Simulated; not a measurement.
# Stack of 2H-HfCl2 under Hf2CO2 MXene, upper layer turned by 180° in a perpendicular field, part 2 of 3

What dipole does a perpendicular field induce in the stack of 2H-HfCl2 under Hf2CO2 MXene, upper layer turned by 180°? A positive field points along +c.

Plane-wave DFT, PBE-D3(BJ), built-in PAW.

So far. Step 2 (Relaxation): The lattice constant a goes from 3.425 to 3.272 Å.

## Step 3: Single point, field 0, start network

A sawtooth potential applies the field, turning back in the middle of the vacuum. With the dipole correction the typed value is the field outside the slab. The induced dipole is small, so the SCF threshold is tight.

The cell differs from the one that the last finished run ended in (c 53.961 → 28.951 Å).

Input file input.yaml:

```yaml
crystal:
  lattice:
    - [3.2721594741, 0.0, 0.0]
    - [-1.636079737, 2.8337732298, 0.0]
    - [0.0, 0.0, 28.9509186533]
  atoms:
    - { symbol: Cl, position: [0.3333333333, 0.6666666667, 0.3108709643] }
    - { symbol: Hf, position: [0.0, 0.0, 0.3715026665] }
    - { symbol: Cl, position: [0.3333333333, 0.6666666667, 0.431742247] }
    - { symbol: O, position: [0.0, 0.0, 0.5295263588] }
    - { symbol: Hf, position: [0.6666666667, 0.3333333333, 0.5621177658] }
    - { symbol: C, position: [0.3333333333, 0.6666666667, 0.6093349076] }
    - { symbol: Hf, position: [0.0, 0.0, 0.6568653724] }
    - { symbol: O, position: [0.6666666667, 0.3333333333, 0.6891290357] }
kpoints:
  mp_grid: { grid: [18, 18, 1] }
  band_path:
    path: [[0, 0, 0], [0.5, 0, 0], [0.33333333, 0.33333333, 0], [0, 0, 0]]
    npoints: 16
hamiltonian:
  xc: pbe
  dispersion: d3bj
scf:
  occupations: { method: fermi_dirac, width: 0.02585 }
  convergence: { dr2_threshold: 1.0e-10 }
efield:
  axis: 3
  dipole_correction: true
  ramp_position: 0.97
  ramp_width: 0.06
  amplitude: 0
output:
  dos: { projected: true, e_range: [-6, 5] }
  write_potential: true
  write_density: true
  volumetric_format: npy
  elf: true
```

Launch:

```bash
dft run input.yaml --threads 2 --pin off --max-ram 3072MiB --backend cpu --events-out ev --progress --plain --runs-dir out
```

Numbers of over 12 decimals in the logs are rounded to 6 here.

What it wrote:

```text
[...]
Crystal: 8 atoms, lattice volume = 268.449 Å³
Basis set: ecut = 420 eV, 5353 PW (Γ)
Bands: 65, of which v1, the nominal top of the filled ones, is band 54 counted from 1 (53 counted from 0)
Symmetry: 6 space group operations
[...]
k-points: 37 of 324 (time reversal used)
[...]
SCF iter   1: F=—  HF=-50721.604471 eV  |F-HF|=—  |Δ(HF+E_count)|=         —  Δρ=3.72e-3  dr2=1.00e-1  ethr=1.77e-3  p=-0.055 e·Å  D=-3.68e-2 V/Å  ΔV_dip=1.07 eV  dr2_dipole=2.96e-2  V_vac-E_F(+/−)=4.87/3.81 eV  ⟨swp⟩=7.3  Hψ=9621  notcnv=0  defer=10
efield: sawtooth ramp at fractional position 0.9700 (set: `efield.ramp_position`, or a place that a band, a saddle search or an elastic batch's reference lends), width 0.0600; the density the first Hamiltonian is built on has a dipole p = -0.055 e·Å; the dipole correction subtracts the counter field D = -3.68e-2 V/Å, which shifts the + side's vacuum level by +1.07 eV against the − side's; the planar-averaged density in the ramp window peaks in size at 1.6e-5 e/Å³
[...]
SCF iter   2: F=—  HF=-50721.627874 eV  |F-HF|=—  |Δ(HF+E_count)|=   2.34e-2  Δρ=3.28e-3  dr2=5.69e-1  ethr=9.28e-5  p=-0.003 e·Å  D=-2.31e-3 V/Å  ΔV_dip=0.07 eV  dr2_dipole=2.76e-1  V_vac-E_F(+/−)=4.22/4.16 eV  ⟨swp⟩=3.6  Hψ=4530  notcnv=0  defer=158
[...]
SCF iter  13: F=-50721.599709 eV  HF=-50721.599709 eV  |F-HF|=1.38e-10  |Δ(HF+E_count)|=  4.51e-10  Δρ=1.40e-7  dr2=5.63e-11  ethr=1.00e-12  p=-0.032 e·Å  D=-2.13e-2 V/Å  ΔV_dip=0.62 eV  dr2_dipole=2.00e-12  V_vac-E_F(+/−)=4.41/3.79 eV  ⟨swp⟩=12.2  Hψ=10362  notcnv=0
SCF 1 converged in 13 iterations: F = -50721.599709 eV  dr2 = 5.63e-11
[...]
NSCF: frozen V_eff on 49 k-points
efield: sawtooth ramp at fractional position 0.9700 (kept from the solve that this one continues, or follows in the run), width 0.0600; the density the first Hamiltonian is built on has a dipole p = -0.032 e·Å; the dipole correction subtracts the counter field D = -2.13e-2 V/Å, which shifts the + side's vacuum level by +0.62 eV against the − side's; the planar-averaged density in the ramp window peaks in size at 1.2e-6 e/Å³
[...]
SCF converged after 13 iterations
Free energy (F): -50721.599709 eV
[...]
Internal energy: -50721.597897 eV  (E = F + TS)
E sigma→0 (E₀):  -50721.598803 eV
Entropy (-TS):   -0.001812 eV (-0.227 meV/atom)
Fermi energy:    4.685846 eV
Dipole field:    D = -0.021340 V/Å  (p = -0.031659 e·Å, saw-weighted, corrected)
Work function:   Φ+ = 4.4078 eV   Φ− = 3.7900 eV
Levels:          The Fermi level and band energies are counted from a zero that moves with the ramp; work functions are not
[...]
--- Band table (eV; the first three rows and the last of 37) ---
  k-point 0: bands = [... 50 lower, 2.3610, 3.6936, 3.6936, 3.7661, 5.9535, 5.9535, 6.1521, 6.1521, ... 7 higher]
  k-point 1: bands = [... 50 lower, 2.4352, 3.4027, 3.5703, 3.7846, 5.9653, 6.0730, 6.1065, 6.2018, ... 7 higher]
  k-point 2: bands = [... 50 lower, 2.5685, 2.7819, 3.2920, 3.8143, 5.7765, 5.9073, 6.3549, 6.4601, ... 7 higher]
  k-point 36: bands = [... 50 lower, 1.2607, 1.2726, 1.3145, 4.7800, 6.3145, 6.9210, 7.2912, 7.4147, ... 7 higher]
```

Wall time 2.1 min (2 threads of Intel Xeon at 2.50GHz (Skylake/Cascade Lake), shared host); peak memory 1 GiB; 4.1 min of CPU time.

In the SCF lines HF is the Harris–Foulkes energy and dr2 the Hartree energy of the density residual, in eV; the loop may stop once dr2 is under the threshold and the program's other checks hold. Hψ counts applications of the Hamiltonian.

Numbers from this step:

- energy at zero smearing: -50721.5988 eV
- work function, upper face: 4.408 eV
- work function, lower face: 3.790 eV
- dipole along the normal: -0.03166 e·Å
- step between the vacuum levels: 0.6178 eV

Running mean over a fixed 2.8 Å (it still follows the layers) of the planar mean; the ramp of the sawtooth is left out. Electron's electrostatic potential energy less the Fermi level against z:

z (Å), electron's electrostatic potential energy less the Fermi level (eV) and a bar from the least value:
```
      3.5        3.8 #############################
      4.0        3.8 #############################
      4.5        3.8 #############################
      5.0        3.8 #############################
      5.5        3.8 #############################
      6.0        3.8 #############################
      6.5        3.7 #############################
      7.0        3.1 ###########################
      7.5        1.3 ########################
      8.0       -1.1 ###################
      8.5       -2.9 ###############
      9.0       -5.1 ###########
      9.5       -7.9 #####
     10.0       -9.6 ##
     10.5       -9.2 ###
     11.0       -9.2 ###
     11.5       -9.6 ##
     12.0       -8.0 #####
     12.5       -5.1 ###########
     13.0       -2.8 ###############
     13.5       -1.4 ##################
     14.0       -0.8 ###################
     14.5       -1.9 #################
     15.0       -4.6 ############
     15.5       -7.4 ######
     16.0       -9.3 ##
     16.5      -10.4 
     17.0       -9.9 #
     17.5       -9.5 ##
     18.0       -9.6 ##
     18.5      -10.3 
     19.0      -10.1 #
     19.5       -8.5 ####
     20.0       -6.2 #########
     20.5       -3.0 ###############
     21.0        0.3 ######################
     21.5        3.0 ###########################
     22.0        4.2 ##############################
     22.5        4.4 ##############################
     23.0        4.4 ##############################
     23.5        4.4 ##############################
     24.0        4.4 ##############################
     24.5        4.4 ##############################
     25.0        4.4 ##############################
     25.5        4.4 ##############################
```

The density of states has structure finer than the step of the table below, so its rows give means over 0.2 eV, whole bins alone (the curve runs from -6 to 1.99 eV). Peaks (eV: height): -5.48: 15.8, -5.34: 18.0, -5.28: 15.3, -5.20: 15.6, -4.95: 17.0, -4.76: 19.8, -0.87: 15.0.

Density of states against energy, zero at the Fermi level; means over each step:

```
energy (eV)  density of states (states/eV a cell)
       -5.8                                  7.66
       -5.6                                  8.09
       -5.4                                  13.6
       -5.2                                  12.0
       -5.0                                  9.29
       -4.8                                  12.9
       -4.6                                  4.85
       -4.4                                  2.98
       -4.2                                 0.555
       -4.0                                 0.833
       -3.8                                  1.80
       -3.6                                  3.08
       -3.4                                  3.07
       -3.2                                  1.84
       -3.0                                  1.91
       -2.8                                  2.22
       -2.6                                  3.30
       -2.4                                  4.07
       -2.2                                  3.72
       -2.0                                  2.07
       -1.8                                 0.807
       -1.6                                 0.477
       -1.4                                 0.524
       -1.2                                  2.20
       -1.0                                  2.79
       -0.8                                  3.69
       -0.6                                 0.770
       -0.4                                 0.559
       -0.2                                 0.417
        0.0                                 0.583
        0.2                                  1.00
        0.4                                  1.14
        0.6                                  1.37
        0.8                                  1.76
        1.0                                  2.86
        1.2                                  3.36
        1.4                                  1.98
        1.6                                  1.75
        1.8                                  1.85
```

Projected DOS per atom over height of the atomic layer and energy from the Fermi level. Layers: Cl Hf Cl O Hf C Hf O from below.

Values in states/eV, 22 rows by 8 columns, each cell a mean:
```
0.09 0.82 0.08 0.05 0.32 0.06 0.30 0.05
0.10 0.80 0.09 0.05 0.35 0.05 0.33 0.05
0.14 0.96 0.13 0.12 0.73 0.11 0.69 0.11
0.00 0.01 0.00 0.13 0.61 0.10 0.59 0.14
0.00 0.00 0.00 0.13 0.40 0.05 0.38 0.13
0.01 0.21 0.01 0.05 0.14 0.01 0.13 0.05
0.03 0.46 0.02 0.00 0.00 0.00 0.00 0.00
0.13 1.68 0.14 0.00 0.00 0.00 0.00 0.00
0.15 2.02 0.16 0.02 0.02 0.11 0.02 0.02
0.02 0.21 0.02 0.04 0.05 0.22 0.05 0.04
0.00 0.00 0.00 0.14 0.12 0.51 0.12 0.14
0.00 0.00 0.00 0.41 0.38 1.60 0.38 0.41
0.00 0.00 0.00 0.46 0.44 1.81 0.44 0.46
0.00 0.00 0.00 0.21 0.31 0.99 0.30 0.22
0.00 0.00 0.00 0.31 0.35 0.95 0.34 0.34
0.00 0.00 0.01 0.43 0.41 1.03 0.41 0.41
0.03 0.01 0.03 0.10 0.12 0.35 0.13 0.11
1.03 0.24 1.08 0.00 0.00 0.00 0.00 0.00
1.68 0.27 1.76 2.24 0.38 0.31 0.38 2.26
1.66 0.34 1.73 2.42 0.71 0.46 0.74 2.54
1.97 0.47 2.22 2.75 0.98 0.45 0.89 2.43
1.35 0.35 1.22 1.12 0.47 0.22 0.70 1.68
```
Columns: height of the atomic layer (Å) from 9 to 20.0 (not evenly spaced); rows upwards: energy from the Fermi level (eV) from -5.96 to 1.96.

The electronic bands at the labelled points (eV, zero at the Fermi level):

```
  point  band 51  band 52  band 53  band 54  band 55  band 56  band 57  band 58
      Γ    -2.32    -0.99    -0.99    -0.92     1.27     1.27     1.47     1.47
halfway    -3.42    -2.13    -2.03    -1.02     0.51     1.36     2.47     2.56
      M    -4.03    -2.44    -2.14    -1.32    -0.01     2.53     2.62     3.01
halfway    -3.84    -3.06    -2.69    -0.69     0.91     2.59     2.81     3.00
      K    -3.43    -3.41    -3.37     0.09     1.63     2.24     2.61     2.73
halfway    -3.40    -2.72    -2.20    -0.86     1.00     1.13     2.10     2.83
      Γ    -2.32    -0.99    -0.99    -0.92     1.27     1.27     1.47     1.47
```

Valence density in the ca plane at fractional y = 0.667, with atoms of Cl and C within 0.2 Å of it. It is the smooth field of the valence electrons, not physical close to the nuclei.

Ten even steps from '0' (0.0 e/Å³) to '9' (1.7 e/Å³), each cell a mean:
```
00013541100000000123431111135432100000000000
00013541000000000234542111135432100000000000
22211221122210000112221222122211000000000000
88521111478631000000112455311000000000000000
67831012695962000000014898521000000000000000
46841012783962000000014899521000000000000000
98621112489741000000113566311000000000000000
33211221233210000111111222222111000000000000
```
Columns run along c (16.0 Å, from fractional 0.31 to 0.86 of the cell), rows up along a (3.3 Å). Atoms in or near the plane, at fractional coordinates: Cl at (0.31, 0.33), Cl at (0.43, 0.33), C at (0.61, 0.33).

Electrostatic potential energy in the ca plane at fractional y = 0.667, with atoms of Cl and C within 0.2 Å of it. With pseudopotentials it is smooth inside the atoms' cores, unlike the true potential.

Ten even steps from '0' (-44 eV) to '9' (9 eV), each cell a mean:
```
99999999999999999999998766789999999998766789
99999999999999999999998766789999999998765789
99999999999999999998888877888889999998877788
99999999999999999963358888885347999999888886
99999999999999999830017899861003899999999840
99999999999999999720016899860003899999999840
99999999999999999862248888874236999999888874
99999999999999999998788877888789999999877888
```
Columns run along c (16.0 Å, from fractional 0.06 to 0.62 of the cell; values clipped at the 3rd and 97th percentile), rows up along a (3.3 Å). Atoms in or near the plane, at fractional coordinates: Cl at (0.31, 0.33), Cl at (0.43, 0.33), C at (0.61, 0.33).

ELF in the ca plane at fractional y = 0.667, with atoms of Cl and C within 0.2 Å of it. It is the smooth field of the valence electrons, not physical close to the nuclei.

Ten even steps from '0' (0.00) to '9' (0.88), each cell a mean:
```
00000011222013311222100145422211331122255420
00000001121013310121100146422211321122256420
00001257776212213677630024311124664111244310
00013689999721137999982001111258888521111100
00024899768841158857995000002688448852000000
00025899658841158757995000002688338852000000
00013799999731138999983001111368888621111000
00001368887312214788740023311125774211133210
```
Columns run along c (16.0 Å, from fractional 0.20 to 0.76 of the cell), rows up along a (3.3 Å). Atoms in or near the plane, at fractional coordinates: Cl at (0.31, 0.33), Cl at (0.43, 0.33), C at (0.61, 0.33).

The work function of the upper face is 4.41 eV.

## Step 4: Single point, field 0.1 V/Å

Edit input.yaml of step 3 so:

```diff
@@ -28,7 +28,6 @@
   dipole_correction: true
-  ramp_position: 0.97
-  ramp_width: 0.06
-  amplitude: 0
+  ramp_position: 0.9487
+  ramp_width: 0.0955
+  amplitude: 0.1
 output:
-  dos: { projected: true, e_range: [-6, 5] }
   write_potential: true
@@ -36,2 +35 @@
   volumetric_format: npy
-  elf: true
```

What it wrote:

```text
[...]
Crystal: 8 atoms, lattice volume = 268.449 Å³
Basis set: ecut = 420 eV, 5353 PW (Γ)
Bands: 65, of which v1, the nominal top of the filled ones, is band 54 counted from 1 (53 counted from 0)
Symmetry: 6 space group operations
[...]
k-points: 37 of 324 (time reversal used)
[...]
k-point 0: bands = [... 50 lower, 2.3783, 3.7076, 3.7076, 3.7503, 5.9673, 5.9673, 6.1407, 6.1407, ... 7 higher]
  k-point 1: bands = [... 50 lower, 2.4524, 3.4164, 3.5843, 3.7693, 5.9793, 6.0608, 6.1203, 6.1905, ... 7 higher]
  k-point 2: bands = [... 50 lower, 2.5849, 2.7964, 3.3058, 3.7997, 5.7907, 5.8932, 6.3437, 6.4741, ... 7 higher]
  k-point 36: bands = [... 50 lower, 1.2742, 1.2849, 1.3351, 4.7699, 6.3294, 6.9134, 7.3174, 7.4134, ... 7 higher]
[key lines of the parts left out:]
SCF converged after 15 iterations
Free energy (F): -50721.599615 eV
Fermi energy:    4.692185 eV
Dipole field:    D = 0.020036 V/Å  (p = 0.029724 e·Å, saw-weighted, corrected)
```

It took 2.1 min on 2 threads; peak memory 0.98 GiB.

The dipole is 0.0297 e·Å, 0.0614 e·Å from its value without field.

(Part 2 of 3 ends here.)

[Logs are printed without paths, hosts, clocks, repeated set-up lines and the standing remarks that a program may print on its own settings, such as how far it seeks lower states.]

[Hosts, paths, dates, database ids (printed as entryN), source tags and the programs' standing remarks are cut or masked in the printed files.]

[Maps of the electrostatic potential energy from the program leave out the sawtooth potential of an applied field or a dipole correction, so their vacuum need not be flat; planar profiles and work functions include it.]
